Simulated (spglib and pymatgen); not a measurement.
Space group P6₃/mcm (No. 193); a = b = 8.693 Å, c = 5.897 Å, α = β = 90.00°, γ = 120.00°

| atom | site | symmetry | x | y | z |
|---|---|---|---|---|---|
| Zr | 6g | m2m | 0.2649 | 0.2649 | 0.7500 |
| Zr | 4d | 3.2 | 0.3333 | 0.6667 | 0.0000 |
| Ga | 2b | -3.m | 0.0000 | 0.0000 | 0.0000 |
| Sn | 6g | m2m | 0.3886 | 0.3886 | 0.2500 |

Question: Do the factor-group analysis of the Γ-point phonons.

Answer: Point group 6/mmm, 18 atoms in the primitive cell, 54 modes. Γ = 2A1g + 3A2g + B1g + 2B2g + 3E1g + 5E2g + 4A2u + 4B1u + 2B2u + 6E1u + 4E2u. Acoustic: A2u + E1u. IR active: 3A2u + 5E1u. Raman active: 2A1g + 3E1g + 5E2g. Silent: 3A2g + B1g + 2B2g + 4B1u + 2B2u + 4E2u. (Labels as in phonopy's character tables, standard setting.)

Structure: Materials Project mp-31207, relaxed with DFT. Analysis: spglib and pymatgen, 0.01 Å.
